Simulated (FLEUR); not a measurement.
FLEUR run on I (P1, 4 atoms in the cell): self-consistent single point.

Method: PBE, all-electron FLAPW (FLEUR), scalar-relativistic valence.

The change in words: atoms moved at random. Reference geometry:
```
CELL_PARAMETERS angstrom
      2.39500    -3.63500     0.00000
      2.39500     3.63500     0.00000
      0.00000     0.00000     9.79000
ATOMIC_POSITIONS crystal
  I  0.84600 0.84600 0.88300
  I  0.65400 0.65400 0.38300
  I  0.34600 0.34600 0.61700
  I  0.15400 0.15400 0.11700
```

Reference input (self-consistent single point, DFT, PBE, all-electron FLAPW (FLEUR), scalar-relativistic valence): Kmax = 4.2 1/bohr; GmaxXC = 16.8 1/bohr; xcFunctional = pbe; jspins = 1; l_soc = F; mode = hist; fermiSmearingEnergy = 0.00073499 Htr; mesh (inpgen div1-3) = 3 3 2; inpgen gamma flag = true; Gmax = 16.8 1/bohr; numbands = 0; maxIterBroyd = 99. This run's input differs from it in these lines:

```diff
@@ -10,6 +10,6 @@
 4
-53 0.8460000000 0.8460000000 0.8830000000
-53 0.6540000000 0.6540000000 0.3830000000
-53 0.3460000000 0.3460000000 0.6170000000
-53 0.1540000000 0.1540000000 0.1170000000
+53 0.8454110000 0.8539650000 0.8779110000
+53 0.6538680000 0.6526200000 0.3840550000
+53 0.3404720000 0.3378900000 0.6216430000
+53 0.1602490000 0.1555250000 0.1163900000
 
@@ -67,6 +67,15 @@
       <atomGroup species="Iodine (I)">
-         <relPos label="                   1">-.1540000000 -.1540000000 -.1170000000</relPos>
-         <relPos label="                   2">-.3460000000 -.3460000000 .3830000000</relPos>
-         <relPos label="                   3">.3460000000 .3460000000 -.3830000000</relPos>
-         <relPos label="                   4">.1540000000 .1540000000 .1170000000</relPos>
+         <relPos label="                   1">-.1545890000 -.1460350000 -.1220890000</relPos>
+         <force calculate="T" relaxXYZ="TTT"/>
+      </atomGroup>
+      <atomGroup species="Iodine (I)">
+         <relPos label="                   2">-.3461320000 -.3473800000 .3840550000</relPos>
+         <force calculate="T" relaxXYZ="TTT"/>
+      </atomGroup>
+      <atomGroup species="Iodine (I)">
+         <relPos label="                   3">.3404720000 .3378900000 -.3783570000</relPos>
+         <force calculate="T" relaxXYZ="TTT"/>
+      </atomGroup>
+      <atomGroup species="Iodine (I)">
+         <relPos label="                   4">.1602490000 .1555250000 .1163900000</relPos>
          <force calculate="T" relaxXYZ="TTT"/>
```

Output (repeated stretches shortened):

```
 Iteration:     1   Distance:       3.94732904 me/bohr^3
 Iteration:     2   Distance:       3.70322294 me/bohr^3
 Iteration:     3   Distance:       1.11552604 me/bohr^3
 Iteration:     4   Distance:       0.48240554 me/bohr^3
 Iteration:     5   Distance:       0.29565070 me/bohr^3
   [... 9 lines left out ...]
 Iteration:    15   Distance:       0.00006405 me/bohr^3
 Iteration:    16   Distance:       0.00002406 me/bohr^3
 Iteration:    17   Distance:       0.00002273 me/bohr^3
 Iteration:    18   Distance:       0.00000356 me/bohr^3
 Reset of history
 Run finished successfully
 Stop message:
   Structural relaxation: new displacements generated

[file out, last iteration]
             iter=     19
[...]
          total density-effective poten   -4.7538287172E+04
          total charge density-energy d   -7.2660749287E+02
 Updated energy parameters for spin:           1
[...]
 fermi energy and band-weighting factors:

[...]
FERMIE:
          first approx. to ef    (T=0)  :   0.119014 htr   (energy of the highest occ. eigenvalue)
          number of occ. states  (T=0)  :        340
          first approx. to seigv (T=0)  : -62.277040 htr
          sum of weights of occ. states :  34.000000
          sum of semicore charge        :   0.000000 e
FERHIS:  Fermi-Energy by histogram:
          bandgap                     :   0.043363 htr
   [... lines left out ...]
          charge neutrality (T=0)     :   0.000000    (zero if the highest occ. eigenvalue is "entirely" occupied)
 Direct bandgap for spin            1 :    4.6571608772179335E-002  Htr
 ---->    free energy=                    -28476.2690481616 htr
   [... lines left out ...]
 TOTAL FORCE FOR ATOM TYPE=  2  X= -3.139   Y= -0.009   Z=  7.105
                       FX_TOT= 0.001135 FY_TOT=-0.000200 FZ_TOT=-0.004370
 TOTAL FORCE FOR ATOM TYPE=  3  X=  3.070   Y= -0.018   Z= -7.000
                       FX_TOT=-0.001526 FY_TOT= 0.000384 FZ_TOT= 0.002841
 TOTAL FORCE FOR ATOM TYPE=  4  X=  1.429   Y= -0.032   Z=  2.153
                       FX_TOT= 0.002603 FY_TOT= 0.000429 FZ_TOT= 0.004902
```

The run converged in 18 iterations. FLEUR gives forces in its relaxation mode, with a further iteration, so its stop message speaks of a relaxation. Against the reference run the free energy goes down by 6.9 meV/atom, the largest force goes from 0.506 to 0.286 eV/Å and the gap on the mesh goes from 1.269 to 1.180 eV.

The starting cell has typed, rounded lattice constants, without a prior relaxation at this level. For this run, on top of that: atoms moved at random. Spin-orbit coupling is off. Values depend on the basis (sphere radii, cutoffs, local orbitals), which need not be converged.

Cost on one core of a shared machine: roughly 5 min.
